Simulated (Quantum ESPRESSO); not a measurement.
## Quadrupole interaction in Rb2LiBiF6

```
BiLiRb2F6
1.0
    0.00000     4.42662     4.42662
    4.42662     0.00000     4.42662
    4.42662     4.42662     0.00000
Rb Li Bi F
2 1 1 6
Direct
  0.25000   0.25000   0.25000
  0.75000   0.75000   0.75000
  0.50000   0.50000   0.50000
  0.00000   0.00000   0.00000
  0.25751   0.25751   0.74249
  0.74249   0.74249   0.25751
  0.74249   0.25751   0.25751
  0.25751   0.74249   0.74249
  0.25751   0.74249   0.25751
  0.74249   0.25751   0.74249
```
The cell comes from the Materials Project (a computed structure). It is Rb2LiBiF6 in Fm-3m; whether this form has been observed was not checked. Stability against distortions was not tested.

Principal values are ordered |Vxx| ≤ |Vyy| ≤ |Vzz|, η = (Vxx − Vyy)/Vzz, and C_Q = eQVzz/h is given by its size. Cores are frozen. Against all-electron runs on small test molecules, this scheme's |Vzz| missed by −6 to +4 % (−29 % in KF) on F.

Quadrupole moments taken as inputs (sizes, barn, from the tables of PySCF and pymatgen): ⁸⁵Rb 0.276, ⁷Li 0.0401, ²⁰⁹Bi 0.516.

Q: What do the calculations give at each independent site (field gradients by the PAW reconstruction of the field gradient on a scalar-relativistic PBE ground state (a modified build of Quantum ESPRESSO, JTH datasets), 22.5 Ha, k-mesh 5×5×5 through Γ)?

A: 
| site | site symmetry | Vzz (10²¹ V/m²) | η_Q | ∣C_Q∣ (MHz) |
|---|---|---|---|---|
| Rb (atoms 1, 2) | -43m | 0 | – | 0 (⁸⁵Rb) |
| Li (atom 3) | m-3m | 0 | – | 0 (⁷Li) |
| Bi (atom 4) | m-3m | 0 | – | 0 (²⁰⁹Bi) |
| F (atoms 5, 6, 7, 8, 9, 10) | 4mm | 5.50 | 0.00 | – |
